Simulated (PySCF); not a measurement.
Gas-phase reaction: Ca + OH ⇌ CaOH

Method: PySCF energies plus ideal-gas RRHO corrections (1 bar). Table values come from the NASA 1993 polynomials. † marks an energy on the PBE0/def2-TZVP geometry and frequencies; other levels use their own. MP2 and CCSD(T) freeze the core. 6-31G* has spherical d functions here. Open shells (unrestricted): OH (multiplicity 2, electronic degeneracy 4), CaOH (multiplicity 2); the rest are closed-shell singlets. Spin-orbit splitting is ignored; it lowers the true energy and changes the entropy of OH. B3LYP is the form with VWN-RPA correlation. For Ca the outer core is correlated in a valence basis, which is rough. MP2 isn't extrapolated to the basis-set limit; its ΔH°(298 K) is -391.0 kJ in def2-SVP and -401.5 kJ in def2-TZVPP. CCSD(T) isn't extrapolated to the basis-set limit; its ΔH°(298 K) is -354.1 kJ in def2-SVP and -359.8 kJ in def2-TZVPP. The harmonic model lacks anharmonicity and excited electronic states, which grow with temperature; levels with a mode under 35 cm⁻¹ are left out. The table's entry may be an old estimate for OH, CaOH (not checked at source).

```json
[
 {"level": "table", "ΔH°(298 K), kJ": "-411.0", "minus table": "-", "ΔG°(2000 K), kJ": "-204.8"},
 {"level": "B3LYP/6-31G*", "ΔH°(298 K), kJ": "-297.5", "minus table": "113.5", "ΔG°(2000 K), kJ": "-100.2"},
 {"level": "B3LYP/def2-TZVP†", "ΔH°(298 K), kJ": "-395.3", "minus table": "15.7", "ΔG°(2000 K), kJ": "-193.2"},
 {"level": "CCSD(T)/def2-TZVPP†", "ΔH°(298 K), kJ": "-359.8", "minus table": "51.2", "ΔG°(2000 K), kJ": "-157.7"},
 {"level": "MP2/def2-TZVPP†", "ΔH°(298 K), kJ": "-401.5", "minus table": "9.5", "ΔG°(2000 K), kJ": "-199.4"},
 {"level": "PBE/def2-SVP", "ΔH°(298 K), kJ": "-445.1", "minus table": "-34.1", "ΔG°(2000 K), kJ": "-240.2"},
 {"level": "PBE0/def2-QZVP†", "ΔH°(298 K), kJ": "-411.2", "minus table": "-0.2", "ΔG°(2000 K), kJ": "-209.1"},
 {"level": "PBE0/def2-SVP†", "ΔH°(298 K), kJ": "-415.0", "minus table": "-4.0", "ΔG°(2000 K), kJ": "-212.9"},
 {"level": "PBE0/def2-TZVP", "ΔH°(298 K), kJ": "-401.6", "minus table": "9.4", "ΔG°(2000 K), kJ": "-199.6"},
 {"level": "r2SCAN/def2-TZVP†", "ΔH°(298 K), kJ": "-432.6", "minus table": "-21.6", "ΔG°(2000 K), kJ": "-230.5"},
 {"level": "LDA/def2-TZVP†", "ΔH°(298 K), kJ": "-492.3", "minus table": "-81.3", "ΔG°(2000 K), kJ": "-290.3"},
 {"level": "ωB97X-V/def2-TZVP†", "ΔH°(298 K), kJ": "-407.0", "minus table": "4.0", "ΔG°(2000 K), kJ": "-205.0"}
]
```
